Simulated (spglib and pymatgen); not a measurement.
TiV$_{4}$Si$_{3}$ in I4/mcm

Space group I4/mcm (No. 140); a = b = 9.540 Å, c = 4.716 Å, α = β = γ = 90.00°

```tsv
atom	site	symmetry	x	y	z
Ti	4b	-42m	0.0000	0.5000	0.2500
V	16k	m..	0.2201	0.0720	0.0000
Si	8h	m.2m	0.1703	0.3297	0.0000
Si	4a	422	0.0000	0.0000	0.2500
```

In the conventional cell, repeated periodically, the Ti atom at (0.0000, 0.5000, 0.2500) of the first cell is removed; no atom relaxes.

Q: What space group results, and how do the sites split?

A: Tetragonal, point group -42m (order 8, from 16), Pearson symbol tP31. (No energy is implied.) Sites in one of the equivalent settings:

Space group P-42m (No. 111); a = b = 9.5400 Å, c = 4.7162 Å, α = β = γ = 90.00°

| atom | site | symmetry | x | y | z |
|---|---|---|---|---|---|
| Ti | 1b | -42m | 0.5000 | 0.5000 | 0.5000 |
| V | 8o | 1 | 0.2201 | 0.5720 | 0.2500 |
| Si | 4n | ..m | 0.3297 | 0.3297 | 0.2500 |
| Si | 2f | 222. | 0.0000 | 0.5000 | 0.5000 |
| Si | 2e | 222. | 0.0000 | 0.5000 | 0.0000 |
| Ti | 1c | -42m | 0.0000 | 0.0000 | 0.5000 |
| Ti | 1a | -42m | 0.0000 | 0.0000 | 0.0000 |
| V | 8o | 1 | 0.0720 | 0.2799 | 0.2500 |
| Si | 4n | ..m | 0.1703 | 0.1703 | 0.7500 |

Coordinates from mp-1189475 of the Materials Project (computed, not measured). Worked out with spglib and pymatgen to 0.01 Å.
